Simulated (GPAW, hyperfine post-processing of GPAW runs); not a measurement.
# LiFeF4: isotropic lines and sites in a paramagnetic 7Li spectrum

Calculated values: DFT, revPBE+U, plane-wave PAW, GPAW setups, collinear spin, scalar-relativistic (GPAW), contact and point-dipole shifts scaled to 330 K with Θ = 0 K (a pure Curie law); spin-only moments, above the ordering temperature.

```xyz
12
Lattice="5.8435 -2.5273 0.0000 5.8435 2.5273 0.0000 -0.2774 0.0000 5.3743" Properties=species:S:1:pos:R:3 pbc="T T T"
Fe    2.7830    1.2636    2.6871
Fe    2.9217   -1.2636    0.0000
F     6.7726   -1.7799    2.7675
F     8.1012    0.3910    3.6429
F     6.9113    1.7799    0.0804
F     8.2399   -0.3910    0.9557
F     3.1696    0.3910    4.4185
F     4.4982   -1.7799    5.2939
F     3.3083   -0.3910    1.7314
F     4.6369    1.7799    2.6067
Li    5.7741    2.5800    1.3436
Li    5.6354   -2.5800    4.0307
```

7Li MAS at 9.4 T (155.6 MHz), 40 kHz, 330 K; contact and dipolar shift alone, no orbital or quadrupolar part; lines under 1.5 % of the strongest are left out. NMR lines, with heights relative to the strongest:

| position (ppm) | intensity |
| --- | --- |
| -853.1 | 3.9 |
| -595.9 | 16 |
| -338.8 | 63 |
| -81.6 | 100 |
| 175.5 | 64 |
| 432.7 | 41 |
| 689.8 | 15 |
| 947.0 | 35 |
| 1204.1 | 42 |
| 1461.3 | 12 |
| 1718.4 | 29 |
| 1975.5 | 26 |
| 2232.7 | 29 |
| 2489.8 | 19 |
| 2747.0 | 10 |
| 3004.1 | 4.0 |

**Question.** Which lines are isotropic ones rather than spinning sidebands, and which Li atoms give them?

Sidebands are spaced by 257 ppm (the spinning rate over the resonance of 155.6 MHz). An isotropic line need not be the tallest: it is the area-weighted centre of its own family of sidebands, and the one that stays put when the rate is changed. Isotropic shifts: 690 ppm for atom 11 and the 1 atom equivalent to it (4 Fe through links of 126° (2) and 136° (2)), reduced anisotropy 2181 ppm.

Measured cost of this study's runs, whether or not they are used above (GPAW, LiFeF4, 12 atoms), all on 4 MPI ranks of Arm Neoverse V1, shared host:

| run | level | k-mesh | cutoff | runs | wall time |
| --- | --- | --- | --- | --- | --- |
| SCF | revPBE+U, spin-polarised | 4×4×4 | 500 eV | 5 | 2.2 to 2.5 min each |
| relaxation | revPBE+U, spin-polarised | 4×4×3 | 500 eV | 1 | 19 min |
| SCF | LDA+U, spin-polarised | 4×4×4 | 500 eV | 1 | 2.6 min |
| SCF | revPBE+U, spin-polarised | 4×4×4 | 650 eV | 1 | 3.6 min |

[Logs are printed without paths, hosts, clocks, repeated set-up lines and the standing remarks that a program may print on its own settings, such as how far it seeks lower states.]

[Hosts, paths, dates, database ids (printed as entryN), source tags and the programs' standing remarks are cut or masked in the printed files.]
